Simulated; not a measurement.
## Energy per area of a face: (10-10) film, 9 layers, bare

The numbers are results of PBE (plane waves to 420 eV, PAW), not measurements.

Against the bulk crystal on the same in-plane k-mesh (and the ending's molecule); atoms relaxed in the symmetry of the start, in-plane lattice held, smallest surface cell. Spin was allowed only where a name says so.

Scalar-relativistic, no spin-orbit coupling.

| material | energy per area (J/m²) |
|---|---|
| SiC (wurtzite, 2H) | ? |
| BN (wurtzite, the less common polytype) | 1.94 |
| GaN (wurtzite) | 1.56 |
| AlN (wurtzite) | ? |

What belongs in the gaps?


- SiC (wurtzite, 2H), energy per area (J/m²): 2.35
- AlN (wurtzite), energy per area (J/m²): 2.13
